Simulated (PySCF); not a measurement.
hydroxy(silylmethyl)silane (CH8OSi2), SMILES O[SiH2]C[SiH3]. Atoms are numbered in the order given.

```xyz
12

O      2.4973     0.5274     0.2015
Si     0.8490     0.6474     0.4452
C     -0.1273    -0.5953    -0.5674
Si    -1.9819    -0.6412    -0.2379
H      2.8299     0.8087    -0.6581
H      0.3563     2.0223     0.1075
H      0.6495     0.3815     1.8955
H      0.0233    -0.3898    -1.6437
H      0.2857    -1.6031    -0.3766
H     -2.2502    -0.9870     1.1911
H     -2.6511    -1.6592    -1.1041
H     -2.5970     0.6919    -0.5208
```

Geometry: r2SCAN-D4/def2-SVP. The values are those of a single conformer.

Level of theory: PBE/def2-TZVP in PySCF.

ESP charges are fitted to the potential on shells at 1.4 to 2.0 van der Waals radii. Atomic charges (e):

| atom | ESP fit | meta-Löwdin | IAO | Löwdin |
|---|---|---|---|---|
| O1 | -0.64 | -0.72 | -0.77 | -0.12 |
| Si2 | 0.53 | 0.83 | 0.97 | 0.12 |
| C3 | -0.45 | -0.70 | -0.86 | -0.53 |
| Si4 | 0.24 | 0.43 | 0.57 | 0.21 |
| H5 | 0.41 | 0.35 | 0.36 | 0.17 |
| H6 | -0.12 | -0.12 | -0.15 | -0.04 |
| H7 | -0.07 | -0.10 | -0.13 | -0.03 |
| H8 | 0.14 | 0.14 | 0.17 | 0.15 |
| H9 | 0.16 | 0.14 | 0.17 | 0.16 |
| H10 | -0.07 | -0.08 | -0.11 | -0.03 |
| H11 | -0.07 | -0.08 | -0.10 | -0.03 |
| H12 | -0.07 | -0.08 | -0.11 | -0.03 |

Computed Mayer and Wiberg (Löwdin basis) orders of the bonds:
```tsv
bond	Mayer	Wiberg
O1–Si2	1.20	1.69
Si2–C3	0.97	1.20
C3–Si4	0.99	1.23
O1–H5	0.89	1.02
Si2–H6	0.92	0.92
Si2–H7	0.94	0.92
C3–H8	0.91	0.83
C3–H9	0.91	0.83
Si4–H10	0.95	0.95
Si4–H11	0.94	0.95
Si4–H12	0.95	0.95
```
